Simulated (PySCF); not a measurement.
Gas-phase reaction: 2 InCl + 3 F → InF3 + InCl2

Energies from PySCF, thermal terms from the rigid-rotor harmonic-oscillator model, ideal gas at 1 bar. † marks an energy on the PBE0/def2-TZVP geometry and frequencies. MP2 and CCSD(T) freeze the core. Open shells (unrestricted): F (multiplicity 2), InCl2 (multiplicity 2); the rest are closed-shell singlets. Spin-orbit splitting is ignored; it lowers the true energy and changes the entropy of F. In: scalar-relativistic def2 core potential, no spin-orbit coupling. InCl2: computed as isolated molecules; such fragments, hydroxides, amides, oligomers or adducts are transient or little studied in the gas. MP2 isn't extrapolated to the basis-set limit. CCSD(T) isn't extrapolated to the basis-set limit.

```json
[
 {"level": "CCSD(T)/def2-SVP†", "ΔH°(298 K), kJ": "-872"},
 {"level": "HF/def2-TZVP†", "ΔH°(298 K), kJ": "-576"},
 {"level": "M06-2X/def2-TZVP†", "ΔH°(298 K), kJ": "?"},
 {"level": "MP2/def2-SVP†", "ΔH°(298 K), kJ": "-986"},
 {"level": "PBE0/def2-QZVP†", "ΔH°(298 K), kJ": "?"},
 {"level": "PBE0/def2-SVP†", "ΔH°(298 K), kJ": "-887"},
 {"level": "r2SCAN/def2-TZVP†", "ΔH°(298 K), kJ": "?"},
 {"level": "ωB97M-V/def2-TZVP†", "ΔH°(298 K), kJ": "?"},
 {"level": "ωB97X-V/def2-TZVP†", "ΔH°(298 K), kJ": "-963"}
]
```

Problem. Fill in the missing entries.

Solution. 
- M06-2X/def2-TZVP†, ΔH°(298 K), kJ: -968
- PBE0/def2-QZVP†, ΔH°(298 K), kJ: -928
- r2SCAN/def2-TZVP†, ΔH°(298 K), kJ: -967
- ωB97M-V/def2-TZVP†, ΔH°(298 K), kJ: -949
